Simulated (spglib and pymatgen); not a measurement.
Here is the system:

```
CELL_PARAMETERS angstrom
      8.76912     0.00000     0.00000
      0.00000     6.82833     0.00000
      0.00000     0.00000    12.02198
ATOMIC_POSITIONS crystal
  K  0.98276 0.25000 0.17759
  K  0.01724 0.75000 0.82241
  K  0.51724 0.75000 0.67759
  K  0.48276 0.25000 0.32241
  K  0.63559 0.25000 0.91465
  K  0.36441 0.75000 0.08535
  K  0.86441 0.75000 0.41465
  K  0.13559 0.25000 0.58535
  Be 0.73048 0.25000 0.57774
  Be 0.26952 0.75000 0.42226
  Be 0.76952 0.75000 0.07774
  Be 0.23048 0.25000 0.92226
  Cl 0.81685 0.00905 0.65292
  Cl 0.18315 0.99095 0.34708
  Cl 0.68315 0.99095 0.15292
  Cl 0.31685 0.00905 0.84708
  Cl 0.31685 0.49095 0.84708
  Cl 0.68315 0.50905 0.15292
  Cl 0.18315 0.50905 0.34708
  Cl 0.81685 0.49095 0.65292
  Cl 0.50093 0.25000 0.58618
  Cl 0.49907 0.75000 0.41382
  Cl 0.99907 0.75000 0.08618
  Cl 0.00093 0.25000 0.91382
  Cl 0.31075 0.25000 0.08171
  Cl 0.68925 0.75000 0.91829
  Cl 0.18925 0.75000 0.58171
  Cl 0.81075 0.25000 0.41829
```

Task: What is the symmetry of this crystal? Give space group, standard cell and sites.

Result: Orthorhombic, point group mmm, Pearson symbol oP28; the primitive cell holds 28 atoms. Sites, in one of the equivalent choices of origin:

Space group Pnma (No. 62); a = 8.769 Å, b = 6.828 Å, c = 12.022 Å, α = 90.00°, β = 90.00°, γ = 90.00°

```csv
atom,site,symmetry,x,y,z
K,4c,.m.,0.4828,0.2500,0.3224
K,4c,.m.,0.1356,0.2500,0.5854
Be,4c,.m.,0.2305,0.2500,0.9223
Cl,8d,1,0.1832,0.5090,0.3471
Cl,4c,.m.,0.0009,0.2500,0.9138
Cl,4c,.m.,0.3108,0.2500,0.0817
```

The structure is the DFT-relaxed one (GGA, GGA+U or r2SCAN) of Materials Project entry mp-1212143. By spglib and pymatgen, symprec 0.01 Å.
